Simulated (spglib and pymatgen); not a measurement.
An unreduced description of a crystal follows.

```cif
data_Ba4Er8Se16
_chemical_formula_sum 'Ba4 Er8 Se16'
_space_group_name_H-M_alt 'P 1'
_space_group_IT_number 1
_cell_length_a 4.16515
_cell_length_b 20.16724
_cell_length_c 12.77788
_cell_angle_alpha 50.684
_cell_angle_beta 90.000
_cell_angle_gamma 101.919
loop_
_space_group_symop_operation_xyz
  'x, y, z'
loop_
_atom_site_label
_atom_site_type_symbol
_atom_site_fract_x
_atom_site_fract_y
_atom_site_fract_z
_atom_site_occupancy
Ba1 Ba 0.82943 0.06455 0.95487 1
Ba2 Ba 0.82943 0.56455 0.47263 1
Ba3 Ba 0.65783 0.39295 0.14423 1
Ba4 Ba 0.65783 0.89295 0.62647 1
Er1 Er 0.09353 0.32865 0.52848 1
Er2 Er 0.09353 0.82865 0.37082 1
Er3 Er 0.39373 0.12885 0.57062 1
Er4 Er 0.60251 0.33763 0.87671 1
Er5 Er 0.60251 0.83763 0.00463 1
Er6 Er 0.88475 0.61987 0.09447 1
Er7 Er 0.39373 0.62885 0.72828 1
Er8 Er 0.88475 0.11987 0.22239 1
Se1 Se 0.46931 0.70443 0.44992 1
Se2 Se 0.15331 0.38843 0.68319 1
Se3 Se 0.06960 0.30472 0.05730 1
Se4 Se 0.33395 0.56907 0.00255 1
Se5 Se 0.33395 0.06907 0.41591 1
Se6 Se 0.77714 0.51226 0.78976 1
Se7 Se 0.41766 0.15278 0.04180 1
Se8 Se 0.46931 0.20443 0.69782 1
Se9 Se 0.06960 0.80472 0.88986 1
Se10 Se 0.01795 0.75307 0.64918 1
Se11 Se 0.77714 0.01226 0.74232 1
Se12 Se 0.01795 0.25307 0.40128 1
Se13 Se 0.71012 0.44524 0.35678 1
Se14 Se 0.71012 0.94524 0.30934 1
Se15 Se 0.41766 0.65278 0.20924 1
Se16 Se 0.15331 0.88843 0.09655 1
```

### Question
Find the space group, the conventional cell and the occupied Wyckoff positions.

### Answer
Orthorhombic, point group mmm, Pearson symbol oP28; the primitive cell holds 28 atoms. Sites, in one of the equivalent choices of origin:

Space group Pnma (No. 62); a = 12.7779 Å, b = 4.1651 Å, c = 15.0365 Å, α = 90.00°, β = 90.00°, γ = 90.00°

| atom | site | symmetry | x | y | z |
|---|---|---|---|---|---|
| Ba | 4c | .m. | 0.2411 | 0.7500 | 0.3358 |
| Er | 4c | .m. | 0.0640 | 0.7500 | 0.1089 |
| Er | 4c | .m. | 0.4212 | 0.2500 | 0.0999 |
| Se | 4c | .m. | 0.2067 | 0.2500 | 0.1597 |
| Se | 4c | .m. | 0.1240 | 0.2500 | 0.4757 |
| Se | 4c | .m. | 0.0237 | 0.2500 | 0.7165 |
| Se | 4c | .m. | 0.4163 | 0.2500 | 0.4240 |

Structure: Materials Project mp-1192805, relaxed with DFT. Analysis: spglib and pymatgen, 0.01 Å.
